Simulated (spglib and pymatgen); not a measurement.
# Fe6W6C: a form to analyse

The cell below is in an arbitrary setting: basis, origin, orientation and order of atoms are not standard.

```
Fe6W6C
1.0
    0.00000     0.00000   -11.02472
   -5.51236     0.00000     5.51236
    5.51236     5.51236    11.02472
C Fe W
2 12 12
Cartesian
  0.71694   1.62857  -4.51231
  3.47312   4.38475   3.75623
 -3.41733   0.25048  -3.13422
 -0.66115   3.00666   2.37814
  4.37086   5.28249   8.37085
 -0.66115   0.25048  -0.37804
 -0.18081   2.52631   0.10231
 -3.89768   0.73083   5.61467
 -1.14150   3.48701   4.65398
  2.57537   3.48701  -2.65387
  2.09503   3.00666  -0.37804
  2.57537   5.28249  10.16634
 -0.18081   0.73083   1.89780
  1.61468   2.52631   1.89780
 -2.03924   2.23361  -1.75613
  0.71694   1.62857  -2.36116
 -2.64428   1.62857   1.00005
 -2.03924   1.02354   3.75623
  0.11190   4.38475   9.26859
  3.47312   4.38475   1.60509
  0.71694   1.62857  -6.66345
 -1.43421   1.62857  -4.51231
  0.71694   4.98979  12.02477
  0.71694   3.77972   6.51241
  3.47312   4.38475   5.90738
  1.32197   4.38475   3.75623
```

Q: Reduce this cell to its standard setting and name the space group.

A: Cubic, point group m-3m, Pearson symbol cF104; the primitive cell holds 26 atoms. Sites, in one of the equivalent choices of origin:

Space group Fd-3m, origin choice 1 (No. 227); a = 11.025 Å, b = 11.025 Å, c = 11.025 Å, α = 90.00°, β = 90.00°, γ = 90.00°

```csv
atom,site,symmetry,x,y,z
Fe,32e,.3m,0.3314,0.3314,0.3314
Fe,16c,.-3m,0.1250,0.1250,0.1250
W,48f,2.mm,0.0000,0.0000,0.3049
C,8b,-43m,0.5000,0.5000,0.5000
```

The structure is the DFT-relaxed one (GGA, GGA+U or r2SCAN) of Materials Project entry mp-624243. (spglib and pymatgen; tolerance 0.01 Å.)
